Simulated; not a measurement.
# EuP2Pd2: Hubbard U from linear response

Wanted: U for Eu in EuP2Pd2 without fitting to experiment.

Calculated with an electronic-structure code; functionals named at each step; plane waves, U on orthogonalised atomic orbitals unless named otherwise, collinear spin, no spin–orbit coupling.

### 1. The structure

Symmetry: I4/mmm, No. 139, tetragonal system. Conventional cell: a = 4.186 Å, b = 4.186 Å, c = 9.797 Å, α = 90.00°, β = 90.00°, γ = 90.00°. Nearest to Eu lie 10 P at 3.16 to 3.80 Å and 8 Pd at 3.22 Å. Nearest to P lie 1 P at 2.20 Å and 4 Pd at 2.49 Å and 5 Eu at 3.16 to 3.80 Å. Pd has 4 P at 2.49 Å and 4 Pd at 2.96 Å and 4 Eu at 3.22 Å nearest. Farther neighbours are not listed.

The cell comes from a database of computed structures, and need not be the one that the compound takes in experiment.

### 2. Choosing the state

The response depends on the magnetic state, so a state is chosen first, with a typed U.

2 starts were run under PBE with U = 6.12 eV on Eu f, ortho-atomic projectors; the lowest per atom is taken, and its run is shown. Energies are taken at zero occupation width.

Input file input.yaml:

```yaml
crystal:
  lattice:
    - [-4.18636968, 4.18636968, 9.797404584]
    - [0.0, 0.0, 9.797404584]
    - [0.0, 4.18636968, 0.0]
  atoms:
    - { symbol: Eu, position: [0.0, 0.0, 0.0], spin: 7.0 }
    - { symbol: Eu, position: [0.5, 0.0, 0.0], spin: -7.0 }
    - { symbol: P, position: [0.0, 0.38753094, 0.0] }
    - { symbol: P, position: [0.5, 0.38753094, 0.0] }
    - { symbol: P, position: [0.0, 0.61246906, 0.0] }
    - { symbol: P, position: [0.5, 0.61246906, 0.0] }
    - { symbol: Pd, position: [0.5, 0.75, 0.5] }
    - { symbol: Pd, position: [0.0, 0.75, 0.5] }
    - { symbol: Pd, position: [0.0, 0.25, 0.5] }
    - { symbol: Pd, position: [0.5, 0.25, 0.5] }
magnetization:
  spin_polarized: true
kpoints:
  mp_grid: { grid: [10, 10, 10] }
hamiltonian:
  xc: pbe
  hubbard:
    sites: [{ species: Eu, l: f, u_eff: 6.12 }]
    projectors: ortho-atomic
scf:
  occupations: { method: fermi_dirac, width: 0.1 }
output:
  eigenvalues: true
  write_density: true
  write_potential: true
  elf: true
  volumetric_format: npy
```

Started as:

```
dft run input.yaml --threads 4 --pin off --max-ram 8192MiB --backend cpu --events-out ev --progress --plain --runs-dir out
```

Numbers of over 12 decimals in the logs are rounded to 6 here.

What it wrote:

```text
Engine: dft, aarch64-unknown-linux-gnu
Pseudopotentials: kind: paw
Pseudopotential: Eu, paw, valence charge 17, recommended cutoff 420 eV (normal), Eu.paw
Pseudopotential: P, paw, valence charge 5, recommended cutoff 420 eV (normal), P.paw
Pseudopotential: Pd, paw, valence charge 18, recommended cutoff 420 eV (normal), Pd.paw
Functional definition: PBE
  parameter kappa = 0.804
  parameter beta = 0.066725
  exchange = pbe_x(kappa = kappa, mu = beta*pi^2/3)
  correlation = pbe_c(beta = beta)
Crystal: 10 atoms, lattice volume = 171.706 Å³
Basis set: ecut = 420 eV, 3337 PW (Γ)
Bands: 85, of which v1, the nominal top of the filled ones, is band 63 counted from 1 (62 counted from 0)
Symmetry: 16 space group operations
Space group: P4/mmm (ITA 123), of the structure as read, at distance tolerance 5.6e-5 Å
Magnetic group: BNS 123.350 (UNI 1010), of the structure as read, at distance tolerance 5.6e-5 Å
k-points: 126 of 1000
Non-local potential: Eu, projectors of the file, l = 0: 3, l = 1: 2, l = 2: 2, l = 3: 3
Non-local potential: P, projectors of the file, l = 0: 2, l = 1: 2, l = 2: 2
Non-local potential: Pd, projectors of the file, l = 0: 2, l = 1: 2, l = 2: 2, l = 3: 1
PAW form: soft (Blöchl's): semilocal exchange-correlation on the pseudo side does not see the compensation charge
PAW one-centre angular grid: Eu, 590 points (default); XC on 64 Gauss nodes
PAW one-centre angular grid: P, 110 points (default); XC on 64 Gauss nodes
PAW one-centre angular grid: Pd, 590 points (default); XC on 64 Gauss nodes
[...]
Per-site moments (μB) at R_I (Å): [(6.875799, 1.302941), (-6.875796, 1.302941), (0.017915, 0.909072), (-0.017915, 0.909072), (0.017915, 0.909072), (-0.017915, 0.909072), (3.2244515894724545e-8, 1.026871), (3.2244515413628915e-8, 1.026871), (3.224451544147291e-8, 1.026871), (3.2244515906031786e-8, 1.026871)]
Free energy (F): -48455.241470 eV
Harris-Foulkes:  -48455.241470 eV  (|F-HF|=2.46e-9)
Internal energy: -48455.118150 eV  (E = F + TS)
E sigma→0 (E₀):  -48455.179810 eV
Entropy (-TS):   -0.123320 eV (-12.332 meV/atom)
Fermi energy:    15.335043 eV
--- Per-component energies (eV) ---
  E_band       = -631.400742
  E_kinetic    = 3056.559177
  E_local      = -13396.134258  (includes V_loc(G=0)·N_el)
  E_nonlocal   = 1955.047178
  E_hartree    = 5550.765709
  E_xc         = -1284.208327
  E_vxc        = -1507.966842  (∫ρ·V_xc dr)
  E_hubbard    = 0.583945  (on-site DFT+U / exact-exchange correction)
  E_vhub       = -41.258152  (the Hubbard potential's part of the band-sum identity)
  E_paw        = -30059.534779  (= ΣΔE_a)
  E_vpaw       = -1799.180341  (= ΣTr[D̂ρ^β])
  E_aug_tail   = 0.000821  (compensation charges beyond the density's cutoff)
  E_ewald      = -14278.197618
  E_smearing   = -0.123320  (= −TS)
  E_closure    = -0.000000  (closes the sum)
  Σ components = -48455.241470   (vs F -48455.241470, Δ=0.00e0)
--- Band table (eV; the first three rows and the last of 252) ---
  k-point 0 ↑: bands = [... 59 lower, 14.1450, 14.2488, 15.4449, 15.4449, 15.4479, 16.6496, 17.0031, 17.7493, ... 18 higher]
  k-point 1 ↑: bands = [... 59 lower, 14.5140, 14.6922, 14.7624, 15.0832, 16.5525, 16.6601, 17.0217, 17.4408, ... 18 higher]
  k-point 2 ↑: bands = [... 59 lower, 14.4024, 14.6249, 14.7167, 14.8827, 15.9150, 16.4713, 17.6890, 17.8803, ... 18 higher]
  k-point 125 ↓: bands = [... 59 lower, 13.8566, 13.9442, 14.6308, 14.6308, 14.6624, 14.6624, 16.6326, 16.7926, ... 18 higher]
Occupation matrices written to <dir>
[key lines of the parts left out:]
SCF converged after 18 iterations (8 of them in the search for the orbital order of the open f shells)
Magnetization: 0.0000 μB (63.0000 up, 63.0000 down)
```

Wall time 3 min (4 threads of Arm Neoverse V2, shared host); peak memory 3 GiB; 12 min of CPU time.

```csv
start,atoms,final state,energy (meV an atom)
parallel +,5,ferromagnetic,0.1
"compensated q=(1/2,1/2,1/2) +−",10,antiferromagnetic,0.0
```

Spin moment in the sphere by atom:

```csv
atom,spin moment in the sphere (μB)
Eu1,6.88
Eu2,-6.88
P3,0.02
P4,-0.02
P5,0.02
P6,-0.02
Pd7,0.00
Pd8,0.00
Pd9,0.00
Pd10,0.00
```

Spin density of the compensated q=(1/2,1/2,1/2) +− start:

Spin density in the bc plane at fractional x = 0.000, with atoms of Eu and P and Pd within 0.2 Å of it.

Ten even steps from '0' (0 e/Å³) to '9' (14 e/Å³), each cell a mean:
```
620000000000000000000000004
000000000000000000000000000
000000000000000000000000000
000000000000000000000000000
000000000000000000000000000
000000000000000000000000000
000000000000000000000000000
000000000000000000000000000
000000000000000000000000000
310000000000000000000000002
930000000000000000000000016
```
Columns run along b (9.8 Å), rows up along c (4.2 Å). Atoms in or near the plane, at fractional coordinates: Eu at (0.00, 0.00), P at (0.39, 0.00), P at (0.61, 0.00), Pd at (0.75, 0.50), Pd at (0.25, 0.50).

### 3. PBE

A run without U, to see what the plain functional makes of this start.

input.yaml: that of step 2 with these lines changed.

```diff
@@ -6,4 +6,4 @@
   atoms:
-    - { symbol: Eu, position: [0.0, 0.0, 0.0], spin: 7.0 }
-    - { symbol: Eu, position: [0.5, 0.0, 0.0], spin: -7.0 }
+    - { symbol: Eu, position: [0.0, 0.0, 0.0], spin: 7.6 }
+    - { symbol: Eu, position: [0.5, 0.0, 0.0], spin: -7.6 }
     - { symbol: P, position: [0.0, 0.38753094, 0.0] }
@@ -19,8 +19,5 @@
 kpoints:
-  mp_grid: { grid: [10, 10, 10] }
+  mp_grid: { grid: [11, 11, 11] }
 hamiltonian:
   xc: pbe
-  hubbard:
-    sites: [{ species: Eu, l: f, u_eff: 6.12 }]
-    projectors: ortho-atomic
 scf:
@@ -29,5 +26 @@
   eigenvalues: true
-  write_density: true
-  write_potential: true
-  elf: true
-  volumetric_format: npy
```

What it wrote:

```text
Warning: where an SCF of this run starts from atoms to list the orders of its open shells, Eu (site 0, from 0) starts with 6.32 μB on its 4f shell and 0.68 μB on its 5d shell, in the place of the 7.60 μB that the deck gives it: its open shells can hold no more by Hund's first rule. To start from spheres of the given moment, type scf.initial_density.shell_occupations: []
[...]
basis.fft_grid_basis auto: the FFT boxes are laid along the combinations [[1, -1, -1], [0, 1, 0], [0, 0, 1]] of the cell's own vectors, 4.186, 9.797 and 4.186 Å long. The dense box has 30×72×30 points. Along the cell's own vectors, as sized, it would have 80×72×30, 2.67 times as many. basis.fft_grid_basis: typed keeps the cell's own vectors: state it where this run's energies or levels are differenced outside the engine with another run's, or held beside a run that keeps those vectors.
[...]
Crystal: 10 atoms, lattice volume = 171.706 Å³
Basis set: ecut = 420 eV, 3337 PW (Γ), FFT grids on a1−a2−a3, a2, a3
Bands: 85, of which v1, the nominal top of the filled ones, is band 63 counted from 1 (62 counted from 0)
Symmetry: 16 space group operations
[...]
k-points: 126 of 1331
[...]
Starting moments: Σ|m| = 15.2 μB on 2 of 10 sites
[...]
SCF iter   1: F=—  HF=-48468.818085 eV  |F-HF|=—  |Δ(HF+E_count)|=         —  Δρ=1.04e-1 (↑1.04e-1 ↓1.04e-1)  dr2=1.28e2  dr2_m=9.03e-1  M=0.000 μB ∫|m|=14.445 μB  β_m=0.30  ethr=3.10e-3  ⟨swp⟩=6.5  Hψ=43271  notcnv=0  defer=1
[...]
SCF iter  13: F=-48456.447046 eV  HF=-48456.447047 eV  |F-HF|=4.39e-8  |Δ(HF+E_count)|=   2.63e-8  Δρ=3.44e-6 (↑3.44e-6 ↓3.44e-6)  dr2=4.75e-8  dr2_m=8.98e-9  M=0.000 μB ∫|m|=13.777 μB  ethr=1.91e-11  ⟨swp⟩=11.6  Hψ=54346  notcnv=0
SCF 1 converged in 13 iterations: F = -48456.447046 eV  dr2 = 4.75e-8
[...]
SCF converged after 13 iterations
Magnetization: 0.0000 μB (63.0000 up, 63.0000 down)
Absolute magnetization: 13.7864 μB (∫|ρ↑−ρ↓|, with the PAW one-centre terms)
[...]
Per-site moments (μB) at R_I (Å): [(6.629504, 1.302941), (-6.629504, 1.302941), (0.019018, 0.909072), (-0.019018, 0.909072), (0.019018, 0.909072), (-0.019018, 0.909072), (-2.1334823676957961e-16, 1.026871), (9.011027660466866e-17, 1.026871), (5.664719446709325e-17, 1.026871), (-3.6792563512440143e-17, 1.026871)]
Free energy (F): -48456.447046 eV
[...]
Internal energy: -48456.201934 eV  (E = F + TS)
E sigma→0 (E₀):  -48456.324490 eV
Entropy (-TS):   -0.245112 eV (-24.511 meV/atom)
Fermi energy:    15.535074 eV
[...]
--- Band table (eV; the first three rows and the last of 252) ---
  k-point 0 ↑: bands = [... 59 lower, 15.1792, 15.1792, 15.2896, 15.6725, 15.6725, 16.5801, 17.0664, 17.7057, ... 18 higher]
  k-point 1 ↑: bands = [... 59 lower, 15.1265, 15.1686, 15.2033, 15.4456, 16.3761, 16.7970, 16.8566, 17.5563, ... 18 higher]
  k-point 2 ↑: bands = [... 59 lower, 15.1307, 15.1354, 15.1623, 15.3463, 16.1540, 16.6899, 17.5098, 17.5430, ... 18 higher]
  k-point 125 ↓: bands = [... 59 lower, 15.1999, 15.1999, 15.7734, 16.2379, 16.3063, 16.3063, 16.7343, 16.7343, ... 18 higher]
```

Run time: 60 s. Hardware: 4 threads; peak memory 2.2 GiB.

Read from the output:

* magnetization: 0 μB
* final state: antiferromagnetic
* largest moment: 6.63 μB

### 4. Another input

The input is changed on purpose, to see how the run answers a poor choice.

input.yaml: that of step 3 with these lines changed.

```diff
@@ -22,4 +22,6 @@
   xc: pbe
+  hubbard: { sites: [{ species: Pd, l: g, u_eff: 30.0 }] }
 scf:
   occupations: { method: fermi_dirac, width: 0.1 }
+  max_iter: 100
 output:
```

What it wrote:

```text
Error: YAML parse error: error: line 23 column 12: hamiltonian.hubbard: unknown variant `g`, expected one of `s`, `p`, `d`, `f`
  --> <input>:23:12
   |
21 | hamiltonian:
22 |   xc: pbe
23 |   hubbard: { sites: [{ species: Pd, l: g, u_eff: 30.0 }] }
   |            ^ hamiltonian.hubbard: unknown variant `g`, expected one of `s`, `p`, `d`, `f`
24 | scf:
25 |   occupations: { method: fermi_dirac, width: 0.1 }
   |
```

Run time: 0.03 s. Hardware: 4 threads; peak memory 0.021 GiB.

The run ended with an error.

The program's message: “Error: YAML parse error: error: line 23 column 12: hamiltonian.hubbard: unknown variant `g`, expected one of `s`, `p`, `d`, `f`”

The change that led to it: hamiltonian.hubbard.

(Part 1 of 2 ends here.)

[Logs and program files are shortened in this print: banners, set-up blocks, solver, clock and traceback lines can be left out without a mark of their own.]

[Logs are printed without paths, hosts, clocks, repeated set-up lines and the standing remarks that a program may print on its own settings, such as how far it seeks lower states.]

[Hosts, paths, dates, database ids (printed as entryN), source tags and the programs' standing remarks are cut or masked in the printed files.]

[Where a cell is said to come from a database of computed structures, the database is the Materials Project.]
